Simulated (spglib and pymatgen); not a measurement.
TaGe₂: a form to analyse

A powder of TaGe2 is hexagonal.

Simulated powder pattern, Fe Kα, λ = 1.93735 Å (kinematic, ideal powder, no thermal factors, no anomalous dispersion; the 18 strongest lines at most, above 1 %, up to 2θ = 90°):

```json
[
 {"2θ (°)": "25.99", "I/Imax (%)": "5.1"},
 {"2θ (°)": "30.95", "I/Imax (%)": "34"},
 {"2θ (°)": "42.80", "I/Imax (%)": "15"},
 {"2θ (°)": "45.84", "I/Imax (%)": "15"},
 {"2θ (°)": "49.05", "I/Imax (%)": "100"},
 {"2θ (°)": "51.07", "I/Imax (%)": "34"},
 {"2θ (°)": "53.45", "I/Imax (%)": "9.3"},
 {"2θ (°)": "57.89", "I/Imax (%)": "63"},
 {"2θ (°)": "58.18", "I/Imax (%)": "1.4"},
 {"2θ (°)": "71.03", "I/Imax (%)": "8.8"},
 {"2θ (°)": "73.01", "I/Imax (%)": "1.2"},
 {"2θ (°)": "75.46", "I/Imax (%)": "6.4"},
 {"2θ (°)": "76.22", "I/Imax (%)": "3.3"},
 {"2θ (°)": "77.06", "I/Imax (%)": "7.1"},
 {"2θ (°)": "82.70", "I/Imax (%)": "5.2"},
 {"2θ (°)": "84.83", "I/Imax (%)": "2.9"},
 {"2θ (°)": "87.20", "I/Imax (%)": "22"},
 {"2θ (°)": "87.94", "I/Imax (%)": "22"}
]
```

Q: Index the lines and give the lattice centring and cell parameters.

A: Centring P, a = b = 4.9748 Å, c = 6.7416 Å, α = β = 90.00°, γ = 120.00°. Lines: 25.99° (1 0 -1 0), 30.95° (1 0 -1 1), 42.80° (1 0 -1 2), 45.84° (1 1 -2 0), 49.05° (1 1 -2 1), 51.07° (0003), 53.45° (2 0 -2 0), 57.89° (1 1 -2 2), 58.18° (1 0 -1 3), 71.03° (1 1 -2 3), 73.01° (2 1 -3 0), 75.46° (2 1 -3 1), 76.22° (1 0 -1 4), 77.06° (2 0 -2 3), 82.70° (2 1 -3 2), 84.83° (3 0 -3 0), 87.20° (3 0 -3 1), 87.94° (1 1 -2 4). The structure behind the pattern has space group P6₂22 (No. 180); the lines alone need not fix it.

Coordinates from mp-7558 of the Materials Project (computed, not measured). Worked out with spglib and pymatgen to 0.01 Å.
